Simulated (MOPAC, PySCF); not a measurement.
C₂H₃NO₂, SMILES `O=C/N=C/O` (O–C–N–C torsion 34°, N–C–O–H torsion 2°), neutral singlet in the gas phase. 

Cartesian coordinates (Å):
SMILES: O=C/N=C/O
```xyz
8

O     -1.9319     0.1393    -0.8189
C     -1.4281    -0.1925     0.2215
N     -0.0679    -0.4150     0.4325
C      0.7383     0.3092    -0.2262
O      2.0455     0.1353    -0.1786
H     -2.0275    -0.3960     1.1243
H      0.4503     1.1418    -0.8688
H      2.2194    -0.6280     0.3928
```
Charge 0, multiplicity 1.

All levels are single points at this geometry (PBE0-D4/def2-TZVP); Pople sets use spherical d functions. Orbital energies aren't observables, and empty levels follow the basis.

B3LYP/3-21G in PySCF gives dipole (D) = 2.33.

Task: Estimate the dipole (D) from each of these levels: B3LYP-D3(BJ)/def2-TZVP in PySCF; PBE-D3(BJ)/def2-TZVP in PySCF; PBE0-D4/def2-TZVP in PySCF; B3LYP/6-311+G** in PySCF; B3LYP/6-31G* in PySCF; M06-2X/6-31G* in PySCF; PBE/6-31G* in PySCF; SVWN5/6-31G* in PySCF; HF/3-21G in PySCF; HF/6-31G* in PySCF; PM3 in MOPAC; PM7 in MOPAC.

Result: 
```tsv
level	dipole (D)
B3LYP-D3(BJ)/def2-TZVP in PySCF	2.62
PBE-D3(BJ)/def2-TZVP in PySCF	2.64
PBE0-D4/def2-TZVP in PySCF	2.63
B3LYP/6-311+G** in PySCF	2.58
B3LYP/6-31G* in PySCF	2.55
M06-2X/6-31G* in PySCF	2.46
PBE/6-31G* in PySCF	2.58
SVWN5/6-31G* in PySCF	2.61
HF/3-21G in PySCF	2.29
HF/6-31G* in PySCF	2.62
PM3 in MOPAC	1.87
PM7 in MOPAC	2.08
```
